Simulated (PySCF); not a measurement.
Gas-phase reaction: GeF2 + 2 Cl → GeCl2 + F2

Method: PySCF energies (xtb for GFN2) plus ideal-gas RRHO corrections (1 bar). † marks an energy on the PBE0/def2-TZVP geometry and frequencies; other levels use their own. MP2 and CCSD(T) freeze the core. 6-31G* has spherical d functions here. Open shells (unrestricted): Cl (multiplicity 2); the rest are closed-shell singlets. GFN2 has no spin-polarisation term. Spin-orbit splitting is ignored; it lowers the true energy and changes the entropy of Cl. Ge: all electrons, no relativistic terms. MP2 isn't extrapolated to the basis-set limit. CCSD(T) isn't extrapolated to the basis-set limit.

| level | ΔH°(298 K), kJ |
|---|---|
| CCSD(T)/def2-TZVPP† | 133 |
| GFN2-xTB | … |
| HF/6-31G* | 310 |
| HF/def2-TZVP† | … |
| M06-2X/def2-TZVP† | … |
| MP2/def2-SVP† | … |
| MP2/def2-TZVPP† | 133 |
| PBE/def2-TZVP† | 63 |
| PBE0/def2-QZVP† | 107 |
| LDA/def2-TZVP† | 7 |
| ωB97X-V/def2-TZVP† | 116 |

Task: What belongs in the gaps?

Result: 
- GFN2-xTB, ΔH°(298 K), kJ: 45
- HF/def2-TZVP†, ΔH°(298 K), kJ: 312
- M06-2X/def2-TZVP†, ΔH°(298 K), kJ: 132
- MP2/def2-SVP†, ΔH°(298 K), kJ: 168
